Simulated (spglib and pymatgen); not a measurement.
# Dy(AlCu)6 in Immm

Space group Immm (No. 71); a = 4.9755 Å, b = 8.5393 Å, c = 8.6879 Å, α = β = γ = 90.00°

```
atom  site  symmetry       x       y       z
----  ----  --------  ------  ------  ------
Dy      2a       mmm  0.0000  0.0000  0.0000
Al      4i       mm2  0.0000  0.0000  0.3492
Al      4g       m2m  0.0000  0.3463  0.0000
Al      4j       mm2  0.5000  0.0000  0.2024
Cu      8k        -1  0.2500  0.2500  0.2500
Cu      4h       m2m  0.5000  0.2303  0.0000
```

**Question.** Do the factor-group analysis of the Γ-point phonons.

**Answer.** Point group mmm, 13 atoms in the primitive cell, 39 modes. Γ = 4Ag + 2B1g + 2B2g + 4B3g + 3Au + 8B1u + 8B2u + 8B3u. Acoustic: B1u + B2u + B3u. IR active: 7B1u + 7B2u + 7B3u. Raman active: 4Ag + 2B1g + 2B2g + 4B3g. Silent: 3Au. (Labels as in phonopy's character tables, standard setting.)

The structure is the DFT-relaxed one (GGA, GGA+U or r2SCAN) of Materials Project entry mp-1225665. Worked out with spglib and pymatgen to 0.01 Å.
